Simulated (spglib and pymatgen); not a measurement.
Yb$_{2}$InCu$_{2}$: a form to analyse

The cell below is in an arbitrary setting: basis, origin, orientation and order of atoms are not standard.

```
Yb2InCu2
1.0
   -2.85507     7.21744    -7.25970
   -0.87915    -7.42632     0.74165
   -6.94837     0.35372    -4.69469
Cu In Yb
4 2 4
Direct
  0.92391   0.44585   0.07666
  0.65791   0.67985   0.07666
  0.42391   0.21185   0.07666
  0.15791   0.44585   0.07666
  0.04091   0.94585   0.07666
  0.54091   0.94585   0.07666
  0.21782   0.94585   0.57666
  0.36400   0.59203   0.57666
  0.86400   0.94585   0.57666
  0.71782   0.29967   0.57666
```

Task: Determine the space group and list the independent atoms.

Result: Tetragonal, point group 4/mmm, Pearson symbol tP10; the primitive cell holds 10 atoms. Sites, in one of the equivalent choices of origin:

Space group P4/mbm (No. 127); a = b = 7.5149 Å, c = 3.7379 Å, α = β = γ = 90.00°

| atom | site | symmetry | x | y | z |
|---|---|---|---|---|---|
| Yb | 4h | m.2m | 0.1769 | 0.3231 | 0.5000 |
| In | 2a | 4/m.. | 0.0000 | 0.0000 | 0.0000 |
| Cu | 4g | m.2m | 0.3830 | 0.1170 | 0.0000 |

Coordinates from mp-21500 of the Materials Project (computed, not measured). Worked out with spglib and pymatgen to 0.01 Å.
